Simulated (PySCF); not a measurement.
Gas-phase reaction: 3 H3SiNH2 + SiF4 = 3 NH3 + H2 + 4 SiHF

Method: PySCF energies plus ideal-gas RRHO corrections (1 bar). † marks an energy on the PBE0/def2-TZVP geometry and frequencies. CCSD(T) freezes the core. All species are closed-shell singlets. H3SiNH2, SiHF: computed as isolated molecules; such fragments, hydroxides, amides, oligomers or adducts are transient or little studied in the gas. CCSD(T) isn't extrapolated to the basis-set limit.

HF/def2-TZVP† gives ΔH°(298 K) = 1033 kJ.

### Question
What do M06-2X/def2-TZVP†, ωB97M-V/def2-TZVP†, CCSD(T)/def2-TZVPP† give?

### Answer
M06-2X/def2-TZVP†: 1024 kJ; ωB97M-V/def2-TZVP†: 979 kJ; CCSD(T)/def2-TZVPP†: 992 kJ. For scale, ΔH°(298 K) is 1033 kJ at this level, 979 kJ at ωB97M-V/def2-TZVP†, and runs from 864 to 1091 kJ over the 20 levels computed.
